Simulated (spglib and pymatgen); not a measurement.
```cif
data_Eu8Pt12Si20
_chemical_formula_sum 'Eu8 Si20 Pt12'
_space_group_name_H-M_alt 'Ibam'
_space_group_IT_number 72
_space_group_name_Hall '-I 2 2c'
_cell_length_a 10.18073
_cell_length_b 11.80747
_cell_length_c 6.08831
_cell_angle_alpha 90.000
_cell_angle_beta 90.000
_cell_angle_gamma 90.000
loop_
_space_group_symop_operation_xyz
  'x, y, z'
  '-x, -y, -z'
  '-x, -y, z'
  'x, y, -z'
  'x, -y, -z+1/2'
  '-x, y, z+1/2'
  '-x, y, -z+1/2'
  'x, -y, z+1/2'
  'x+1/2, y+1/2, z+1/2'
  '-x+1/2, -y+1/2, -z+1/2'
  '-x+1/2, -y+1/2, z+1/2'
  'x+1/2, y+1/2, -z+1/2'
  'x+1/2, -y+1/2, -z'
  '-x+1/2, y+1/2, z'
  '-x+1/2, y+1/2, -z'
  'x+1/2, -y+1/2, z'
loop_
_atom_site_label
_atom_site_type_symbol
_atom_site_symmetry_multiplicity
_atom_site_Wyckoff_symbol
_atom_site_fract_x
_atom_site_fract_y
_atom_site_fract_z
_atom_site_occupancy
Eu1 Eu 8 j 0.26664 0.37064 0.00000 1
Si1 Si 4 a 0.00000 0.00000 0.25000 1
Si2 Si 8 g 0.00000 0.27014 0.25000 1
Si3 Si 8 j 0.35092 0.11167 0.00000 1
Pt1 Pt 4 b 0.00000 0.50000 0.25000 1
Pt2 Pt 8 j 0.11234 0.13566 0.00000 1
```

### Question
List the strongest reflections for Cu Kα radiation (λ = 1.54184 Å).

### Answer
Simulated powder pattern, Cu Kα, λ = 1.54184 Å (kinematic, ideal powder, no thermal factors, no anomalous dispersion; the 30 strongest lines at most, above 1 %, up to 2θ = 90°):

| 2θ (°) | d (Å) | I/Imax (%) | hkl |
|---|---|---|---|
| 23.07 | 3.855 | 9.3 | (220) |
| 24.00 | 3.708 | 25 | (211) |
| 24.24 | 3.671 | 44 | (130) |
| 27.34 | 3.262 | 23 | (310) |
| 29.34 | 3.044 | 20 | (002) |
| 30.28 | 2.952 | 17 | (040) |
| 31.60 | 2.831 | 39 | (112) |
| 33.84 | 2.649 | 100 | (321) |
| 34.32 | 2.613 | 34 | (202) |
| 35.14 | 2.554 | 31 | (240) |
| 39.16 | 2.300 | 8.4 | (150) |
| 42.67 | 2.119 | 66 | (042) |
| 44.85 | 2.021 | 8.7 | (251) |
| 46.23 | 1.964 | 14 | (332) |
| 46.51 | 1.953 | 8.9 | (402) |
| 47.15 | 1.928 | 7.7 | (440) |
| 49.67 | 1.835 | 20 | (521)+(260) |
| 54.96 | 1.671 | 25 | (323) |
| 56.10 | 1.639 | 22 | (361) |
| 56.87 | 1.619 | 7.7 | (611) |
| 60.86 | 1.522 | 12 | (004) |
| 62.69 | 1.482 | 9.2 | (602) |
| 62.98 | 1.476 | 8.9 | (080) |
| 63.21 | 1.471 | 8.6 | (640) |
| 63.74 | 1.460 | 7.4 | (172) |
| 67.01 | 1.397 | 7.4 | (523) |
| 72.26 | 1.307 | 7.5 | (244) |
| 72.47 | 1.304 | 10 | (363)+(712) |
| 86.50 | 1.125 | 7.3 | (325) |
| 89.92 | 1.091 | 11 | (842) |

The structure is the DFT-relaxed one (GGA, GGA+U or r2SCAN) of Materials Project entry mp-1105156. Worked out with spglib and pymatgen to 0.01 Å.
